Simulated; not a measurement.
Dissociation curve of CH, doublet.

CASSCF(5,5)/def2-SVP.

The active space was taken from AVAS on the full valence shells. The lowest solution found at each distance is kept, so the active orbitals can change their character along the curve. Natural occupation numbers of the active orbitals:

```tsv
R / Å	occupations
0.89	1.99 1.93 1.00 0.07 0.01
0.96	1.99 1.93 1.00 0.07 0.01
1.01	1.99 1.93 1.00 0.07 0.02
1.05	1.98 1.93 1.00 0.07 0.02
1.08	1.98 1.93 1.00 0.07 0.02
1.13	1.98 1.93 1.00 0.07 0.02
1.15	1.98 1.93 1.00 0.07 0.03
1.22	1.97 1.93 1.00 0.07 0.03
1.25	1.97 1.93 1.00 0.07 0.04
1.31	1.96 1.93 1.00 0.06 0.04
1.39	1.96 1.92 1.00 0.06 0.06
1.54	1.95 1.90 1.00 0.09 0.06
1.68	1.95 1.86 1.00 0.13 0.06
1.88	1.95 1.78 1.00 0.21 0.06
2.00	1.95 1.72 1.00 0.28 0.05
2.24	1.95 1.57 1.00 0.43 0.05
2.48	1.95 1.42 1.00 0.58 0.05
2.77	1.95 1.28 1.00 0.72 0.05
3.09	1.95 1.17 1.00 0.83 0.05
3.42	1.95 1.11 1.00 0.89 0.05
```
